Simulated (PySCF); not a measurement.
A run for PySCF: R-MP2/6-31G* on methyl formate (SMILES COC=O).

```python
from pyscf import gto, scf, dft, mp
from pyscf.data.elements import chemcore

mol = gto.M(
    atom='''
    C    -1.02751688   -0.14741648   -0.05585259
    O     0.27925626   -0.73399292   -0.20303664
    C     1.31138935    0.10399705   -0.05753290
    O     1.23605545    1.27678177    0.17998245
    H    -1.17635027    0.63487601   -0.79878366
    H    -1.73104349   -0.96041822   -0.20742028
    H    -1.14005988    0.27912132    0.93990796
    H     2.24826945   -0.45294854   -0.19045975
    ''',
    basis='6-31g*',
    cart=True,
    charge=0, spin=0, verbose=3, max_memory=1800)
mf = scf.RHF(mol)
mf.conv_tol = 1e-8
mf.max_cycle = 100
mf.kernel()
if not mf.converged:
    mf = mf.newton().run(mf.mo_coeff, mf.mo_occ)
pt = mp.MP2(mf, frozen=chemcore(mol)).run()
```

Program output:

```
converged SCF energy = -227.78783610205
E(RMP2) = -228.395963299521  E_corr = -0.608127197470536
E(SCS-RMP2) = -228.379021332773  E_corr = -0.591185230722447
```

The run converged.

Cost: around 1.0 core-seconds (rough).
